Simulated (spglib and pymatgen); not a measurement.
**ZrCuSiP: a form to analyse**

```
CELL_PARAMETERS angstrom
      3.59348     0.00000     0.00000
      0.00000     3.59348     0.00000
      0.00000     0.00000     9.52638
ATOMIC_POSITIONS crystal
  Zr 0.00000 0.50000 0.77138
  Zr 0.50000 0.00000 0.22862
  Si 0.50000 0.50000 0.00000
  Si 0.00000 0.00000 0.00000
  Cu 0.50000 0.50000 0.50000
  Cu 0.00000 0.00000 0.50000
  P  0.00000 0.50000 0.32819
  P  0.50000 0.00000 0.67181
```

Task: Give it as an XYZ file.

Result: 
```xyz
8
Lattice="3.5935 0.0000 0.0000 0.0000 3.5935 0.0000 0.0000 0.0000 9.5264" Properties=species:S:1:pos:R:3 pbc="T T T"
Zr     0.0000     1.7967     7.3485
Zr     1.7967     0.0000     2.1779
Si     1.7967     1.7967     0.0000
Si     0.0000     0.0000     0.0000
Cu     1.7967     1.7967     4.7632
Cu     0.0000     0.0000     4.7632
P      0.0000     1.7967     3.1265
P      1.7967     0.0000     6.3999
```

The structure is the DFT-relaxed one (GGA, GGA+U or r2SCAN) of Materials Project entry mp-20588. (spglib and pymatgen; tolerance 0.01 Å.)
